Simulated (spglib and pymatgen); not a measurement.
BaPbO$_{3}$ structure problem

Space group Imma (No. 74); a = 6.0603 Å, b = 8.5613 Å, c = 6.1391 Å, α = β = γ = 90.00°

```tsv
atom	site	symmetry	x	y	z
Ba	4e	mm2	0.0000	0.2500	0.0037
Pb	4b	2/m..	0.0000	0.0000	0.5000
O	8g	.2.	0.2500	0.0343	0.2500
O	4e	mm2	0.0000	0.2500	0.5623
```

**Question.** Which lines does a powder of this crystal give with Cu Kα radiation (λ = 1.54184 Å)?

**Answer.** Simulated powder pattern, Cu Kα, λ = 1.54184 Å (kinematic, ideal powder, no thermal factors, no anomalous dispersion; the 30 strongest lines at most, above 1 %, up to 2θ = 90°):

```csv
2θ (°),I/Imax (%),hkl
20.59,8.9,(101)
20.75,4.2,(020)
29.09,25,(002)
29.40,100,(121)
29.48,25,(200)
41.89,27,(202)
42.22,13,(040)
47.19,2.3,(222)
47.38,1.1,(301)
47.42,2.1,(141)
51.76,22,(123)
52.09,11,(042)
52.24,21,(321)
52.33,11,(240)
60.30,4.3,(004)
60.99,17,(242)
61.17,4.4,(400)
68.54,4.4,(204)
68.90,9.7,(323)
69.14,4.5,(402)
69.37,9.2,(161)
76.35,4.1,(044)
77.13,4.3,(440)
83.44,6.3,(125)
83.89,5.6,(244)
84.26,5.8,(163)
84.46,5.7,(442)
84.58,5.6,(521)
84.64,5.6,(361)
```

Coordinates from mp-22230 of the Materials Project (computed, not measured). Analysis: spglib and pymatgen, 0.01 Å.
